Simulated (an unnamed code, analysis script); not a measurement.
# VSe: canting in a transverse field, part 2 of 2

Aim: how far a field across the moments' axis cants the sublattices of VSe.

unnamed code; PBE with U = 3.2 eV on V d, PAW set soft_2.

So far. Step 2 (The collinear state): The run ends antiferromagnetic, with a net moment of 0 μB a cell. Only this order was typed. Step 3 (No field): The net moment is 0 μB a cell, and the largest site carries 2.42 μB.

The database entry behind the starting cell is an old determination (1939), so it need not match the best structure at ambient conditions.

**4. Field of 100 T along x**

Level of this step: unnamed-code DFT on spinors, uniform field across the moments' axis, no spin-orbit coupling; PBE+U, PAW default (unnamed code).

A field across the axis cants both sublattices towards it, against the exchange that holds them opposed.

The input, input.yaml:

```yaml
crystal:
  lattice:
    - [3.582, 0.0, 0.0]
    - [-1.791, 3.1021029964, 0.0]
    - [0.0, 0.0, 5.992]
  atoms:
    - { symbol: V, position: [0.0, 0.0, 0.0], spin: 2.42, spin_axis: [0.029987, 0.0, 0.99955] }
    - { symbol: V, position: [0.0, 0.0, 0.5], spin: 2.42, spin_axis: [0.029987, 0.0, -0.99955] }
    - { symbol: Se, position: [0.3333333333, 0.6666666667, 0.25] }
    - { symbol: Se, position: [0.6666666667, 0.3333333333, 0.75] }
kpoints:
  mp_grid: { grid: [5, 5, 3] }
hamiltonian:
  xc: pbe
  hubbard: { sites: [{ species: V, l: d, u_eff: 3.2 }] }
  noncollinear_xc: spin_density_matrix_gradient
scf:
  occupations: { method: fermi_dirac, width: 0.05 }
  max_iter: 120
  convergence: { dr2_threshold: 1.0e-09 }
basis:
  ecutwfc: 420.0
magnetization:
  noncollinear: true
  magnetic_field: [100.0, 0.0, 0.0]
```

Started as:

```console
dft run input.yaml --threads 1 --pin off --max-ram 2048MiB --backend cpu --events-out ev --progress --plain --runs-dir out
```

Numbers of over 12 decimals in the logs are rounded to 6 here.

What it wrote:

```text
[...]
Crystal: 4 atoms, lattice volume = 66.582 Å³
Basis set: ecut = 420 eV, 1287 PW (Γ)
Bands: 70, of which v1, the nominal top of the filled ones, is band 58 counted from 1 (57 counted from 0)
Symmetry: 2 space group operations + 2 with time reversal
[...]
k-points: 26 of 75 (time reversal used)
[...]
Starting moments: Σ|m| = 4.84 μB on 2 of 4 sites
Magnetic field: (100, 0, 0) T, on the spin alone (5.7884 meV per μB along it)
[...]
SCF iter   1: F=—  HF=-16762.803039 eV  |F-HF|=—  |Δ(HF+E_count)|=         —  Δρ=1.66e-1  dr2=2.51e1  dr2_m=1.22e0  ethr=3.10e-3  |M|=2.29e-1 ∫|m|=6.77e0 μB  |m|>n=0.0e0 m-floor=0.0e0 τ_xc=7.4e-4  β_m=1.00  ⟨swp⟩=4.4  Hψ=5398  notcnv=0
[...]
SCF iter  24: F=-16761.443470 eV  HF=-16761.443470 eV  |F-HF|=6.18e-11  |Δ(HF+E_count)|=  1.96e-10  Δρ=4.05e-7  dr2=6.05e-11  dr2_m=4.53e-11  ethr=1.72e-12  |M|=7.83e-1 ∫|m|=5.86e0 μB  |m|>n=0.0e0 m-floor=0.0e0 τ_xc=3.5e-2  ⟨swp⟩=3.0  Hψ=4424  notcnv=0
SCF 1 converged in 24 iterations: F = -16761.443470 eV  dr2 = 6.05e-11
[...]
SCF converged after 24 iterations
Magnetization: |M| = 0.7831 μB,  M = (+0.7831, +0.0000, +0.0000) μB
Absolute magnetization: 5.8587 μB (∫|m|, with the PAW one-centre terms)
  site 0: m = (+0.3297, +0.0000, +2.4019) μB, |m| = 2.4244 μB  (R = 1.05 Å)
  site 1: m = (+0.3297, +0.0000, -2.4019) μB, |m| = 2.4244 μB  (R = 1.05 Å)
  site 2: m = (-0.0045, -0.0000, +0.0000) μB, |m| = 0.0045 μB  (R = 1.05 Å)
  site 3: m = (-0.0045, -0.0000, +0.0000) μB, |m| = 0.0045 μB  (R = 1.05 Å)
Free energy (F): -16761.443470 eV
[...]
Internal energy: -16761.443470 eV  (E = F + TS)
E sigma→0 (E₀):  -16761.443470 eV
Fermi energy:    14.596242 eV
[...]
--- Hubbard shell moments (per corrected site; Tr N, ν in electrons; μ in μ_B) ---
  shell 0: Tr N=3.8454  μ_S=(+0.3914, +0.0000, +2.8511)  μ_L=(+0.0000, -0.0000, +0.0000)  μ=(+0.3914, +0.0000, +2.8511)  ν=0.0301 along (+0.134, +0.000, +0.991)
  shell 1: Tr N=3.8454  μ_S=(+0.3914, +0.0000, -2.8511)  μ_L=(+0.0000, -0.0000, -0.0000)  μ=(+0.3914, +0.0000, -2.8511)  ν=0.0301 along (+0.134, +0.000, -0.991)
Occupation matrices written to <dir>
```

It took 3 min on 1 thread of Arm Neoverse N1, shared host; peak memory 0.54 GiB.

The net moment is 0.783 μB a cell, and the largest site carries 2.42 μB.

**5. Field of 300 T along x**

input.yaml, the sections that differ from step 4:

```yaml
crystal:
  lattice:
    - [3.582, 0.0, 0.0]
    - [-1.791, 3.1021029964, 0.0]
    - [0.0, 0.0, 5.992]
  atoms:
    - { symbol: V, position: [0.0, 0.0, 0.0], spin: 2.42, spin_axis: [0.049938, 0.0, 0.998752] }
    - { symbol: V, position: [0.0, 0.0, 0.5], spin: 2.42, spin_axis: [0.049938, 0.0, -0.998752] }
    - { symbol: Se, position: [0.3333333333, 0.6666666667, 0.25] }
    - { symbol: Se, position: [0.6666666667, 0.3333333333, 0.75] }
magnetization:
  noncollinear: true
  magnetic_field: [300.0, 0.0, 0.0]
# kpoints, hamiltonian, scf, basis: as in step 4
```

What it wrote:

```text
[...]
Crystal: 4 atoms, lattice volume = 66.582 Å³
Basis set: ecut = 420 eV, 1287 PW (Γ)
Bands: 70, of which v1, the nominal top of the filled ones, is band 58 counted from 1 (57 counted from 0)
Symmetry: 2 space group operations + 2 with time reversal
[...]
k-points: 26 of 75 (time reversal used)
[...]
Starting moments: Σ|m| = 4.84 μB on 2 of 4 sites
[...]
Fermi energy:    14.549788 eV
[...]
--- Hubbard shell moments (per corrected site; Tr N, ν in electrons; μ in μ_B) ---
  shell 0: Tr N=3.8457  μ_S=(+1.0467, +0.0000, +2.6828)  μ_L=(-0.0000, -0.0000, +0.0000)  μ=(+1.0467, +0.0000, +2.6828)  ν=0.0793 along (+0.360, +0.000, +0.933)
  shell 1: Tr N=3.8457  μ_S=(+1.0467, +0.0000, -2.6828)  μ_L=(-0.0000, -0.0000, -0.0000)  μ=(+1.0467, +0.0000, -2.6828)  ν=0.0793 along (+0.360, +0.000, -0.933)
Occupation matrices written to <dir>
[key lines of the parts left out:]
SCF converged after 27 iterations
Magnetization: |M| = 2.0947 μB,  M = (+2.0947, +0.0000, +0.0000) μB
Free energy (F): -16761.460535 eV
```

Wall time 3.6 min (1 thread); peak memory 0.55 GiB.

The net moment is 2.10 μB a cell, and the largest site carries 2.43 μB.

**6. Field of 1000 T along x**

input.yaml, the sections that differ from step 5:

```yaml
crystal:
  lattice:
    - [3.582, 0.0, 0.0]
    - [-1.791, 3.1021029964, 0.0]
    - [0.0, 0.0, 5.992]
  atoms:
    - { symbol: V, position: [0.0, 0.0, 0.0], spin: 2.42, spin_axis: [0.119145, 0.0, 0.992877] }
    - { symbol: V, position: [0.0, 0.0, 0.5], spin: 2.42, spin_axis: [0.119145, 0.0, -0.992877] }
    - { symbol: Se, position: [0.3333333333, 0.6666666667, 0.25] }
    - { symbol: Se, position: [0.6666666667, 0.3333333333, 0.75] }
magnetization:
  noncollinear: true
  magnetic_field: [1000.0, 0.0, 0.0]
# kpoints, hamiltonian, scf, basis: as in step 5
```

What it wrote:

```text
[...]
Crystal: 4 atoms, lattice volume = 66.582 Å³
Basis set: ecut = 420 eV, 1287 PW (Γ)
Bands: 70, of which v1, the nominal top of the filled ones, is band 58 counted from 1 (57 counted from 0)
Symmetry: 2 space group operations + 2 with time reversal
[...]
k-points: 26 of 75 (time reversal used)
[...]
Starting moments: Σ|m| = 4.84 μB on 2 of 4 sites
[...]
Fermi energy:    14.489086 eV
[...]
--- Hubbard shell moments (per corrected site; Tr N, ν in electrons; μ in μ_B) ---
  shell 0: Tr N=3.8448  μ_S=(+2.1632, +0.0000, +1.9272)  μ_L=(-0.0000, -0.0000, -0.0000)  μ=(+2.1632, +0.0000, +1.9272)  ν=0.1446 along (+0.744, +0.000, +0.668)
  shell 1: Tr N=3.8448  μ_S=(+2.1632, +0.0000, -1.9272)  μ_L=(-0.0000, -0.0000, +0.0000)  μ=(+2.1632, +0.0000, -1.9272)  ν=0.1446 along (+0.744, +0.000, -0.668)
Occupation matrices written to <dir>
[key lines of the parts left out:]
SCF converged after 30 iterations
Magnetization: |M| = 4.3346 μB,  M = (+4.3346, +0.0000, +0.0000) μB
Free energy (F): -16761.599074 eV
```

It took 3.7 min on 1 thread; peak memory 0.55 GiB.

The net moment is 4.33 μB a cell, and the largest site carries 2.44 μB.

**7. Side runs that gave no result**

| changed | outcome |
| --- | --- |
| crystal.lattice | cut off at the time limit |

**8. The fields together**

Moment along the field against field:

```csv
field (T),moment along the field (μB/cell)
0,-2.7e-4
100,0.783
300,2.09
1000,4.33
```

Table of canting of the first magnetic atom by field:

```csv
field (T),canting of the first magnetic atom (°)
0,-0.00271
100,7.82
300,21.3
1000,48.3
```

The free energy with the Zeeman term by field:

| field (T) | free energy with the Zeeman term (meV/cell) |
| --- | --- |
| 0 | 0 |
| 100 | -2.29 |
| 300 | -19.4 |
| 1000 | -158 |

**9. Outcome**

- state without field: antiferromagnetic
- transverse dM/dB at 100 T: 7.83 μB a cell per 1000 T
- canting at 1000 T: 48.3°

What this shows: A field of 1000 T cants the moments by 48.3° and induces 4.33 μB a cell. The induced moment does not grow in proportion to the field over the whole range. No spin–orbit coupling acts, so there is no anisotropy and no spin-flop field. The 4 spinor runs took 13 min of wall time, added up.

[Logs and program files are shortened in this print: banners, set-up blocks, solver, clock and traceback lines can be left out without a mark of their own.]

[Logs are printed without paths, hosts, clocks, repeated set-up lines and the standing remarks that a program may print on its own settings, such as how far it seeks lower states.]

[Hosts, paths, dates, database ids (printed as entryN), source tags and the programs' standing remarks are cut or masked in the printed files.]
